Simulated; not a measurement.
One thermal frame of Mo, cell Mo48, held well above this temperature first [in the run: it was liquid; mean temperature 3008 K (target 3130 K); density 8.50 g/cm³, volume +4 % from the start cell's; mean pressure -3.3 GPa against a target of 0], 3130 K, computed (plane waves, PAW) at several levels on the same positions and k-sampling (one point, (1/4, 1/4, 1/4)); no spin polarisation or spin-orbit coupling.

The frame comes from MD with PBE. The base level is PBE (cutoff 420 eV), whose static pressure on this k-sampling is -5.4 GPa. On the run's last frame a denser k-mesh moved the forces by 0.066 eV/Å rms, the static pressure by 0.01 GPa and the free energy by 1 meV/atom, which is about how far such values are converged. That check is the base level's. Differences between levels on one k-sampling err less than the absolute values. Cutoffs of the other levels: 500 eV for r2SCAN, the files' default (420 eV for most) otherwise. Volume per atom 18.74 Å³.

```json
[
 {"level": "PBE", "static pressure less the base's (GPa)": "0", "rms force change from the base (eV/Å)": "0", "cost": "(base)"},
 {"level": "r2SCAN", "static pressure less the base's (GPa)": "-2.7", "rms force change from the base (eV/Å)": "0.08", "cost": "very roughly 5 core-minutes"},
 {"level": "PBEsol", "static pressure less the base's (GPa)": "-6.0", "rms force change from the base (eV/Å)": "0.10", "cost": "about 60 core-seconds (a rough figure)"},
 {"level": "LDA", "static pressure less the base's (GPa)": "-9.5", "rms force change from the base (eV/Å)": "0.18", "cost": "roughly 80 core-seconds"}
]
```

The program is an electronic-structure code.
